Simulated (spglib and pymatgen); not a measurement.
Pr$_{3}$RuI$_{3}$: one structure

```cif
data_I6Pr6Ru2
_chemical_formula_sum 'Pr6 Ru2 I6'
_space_group_name_H-M_alt 'P21/m'
_space_group_IT_number 11
_space_group_name_Hall '-P 2yb'
_cell_length_a 9.35597
_cell_length_b 4.34102
_cell_length_c 12.61981
_cell_angle_alpha 90.000
_cell_angle_beta 93.048
_cell_angle_gamma 90.000
loop_
_atom_site_label
_atom_site_type_symbol
_atom_site_symmetry_multiplicity
_atom_site_Wyckoff_symbol
_atom_site_fract_x
_atom_site_fract_y
_atom_site_fract_z
_atom_site_occupancy
Pr1 Pr 2 e 0.30747 0.25000 0.11763 1
Pr2 Pr 2 e 0.11476 0.75000 0.33021 1
Pr3 Pr 2 e 0.90182 0.25000 0.10945 1
Ru1 Ru 2 e 0.10740 0.75000 0.11964 1
I1 I 2 e 0.86505 0.25000 0.38260 1
I2 I 2 e 0.36671 0.25000 0.37630 1
I3 I 2 e 0.60309 0.75000 0.13497 1
```

**Question.** Which lines does a powder of this crystal give with Cu Kα radiation (λ = 1.54184 Å)?

**Answer.** Simulated powder pattern, Cu Kα, λ = 1.54184 Å (kinematic, ideal powder, no thermal factors, no anomalous dispersion; the 30 strongest lines at most, above 1 %, up to 2θ = 90°):

```tsv
2θ (°)	d (Å)	I/Imax (%)	hkl
7.01	12.602	23	(001)
9.47	9.343	19	(100)
11.49	7.704	5.7	(-1 0 1)
12.09	7.321	6.7	(101)
26.97	3.306	6.1	(112)
27.80	3.210	4.4	(-2 0 3)
28.06	3.180	100	(210)
28.33	3.150	45	(004)
29.21	3.057	4.9	(211)
29.59	3.019	10	(013)
30.78	2.905	5.1	(-1 1 3)
31.36	2.853	4.6	(-3 0 2)
32.75	2.735	5.9	(302)
34.94	2.568	3.9	(-3 0 3)
35.48	2.530	6.5	(310)
38.55	2.336	14	(400)
39.53	2.280	32	(-2 1 4)
41.05	2.199	27	(214)
41.61	2.171	20	(020)+(205)
46.80	1.941	4.1	(215)
47.19	1.926	5.8	(-4 0 4)
49.82	1.830	4.7	(404)
49.96	1.826	4.3	(-3 1 5)
51.10	1.787	17	(024)
55.24	1.663	4.7	(017)
58.01	1.590	8.2	(420)
64.71	1.441	4.5	(-4 2 4)
67.80	1.382	7.9	(230)
74.53	1.273	4.8	(-2 3 4)
75.55	1.258	4.4	(234)
```

Structure: Materials Project mp-28746, relaxed with DFT. (spglib and pymatgen; tolerance 0.01 Å.)
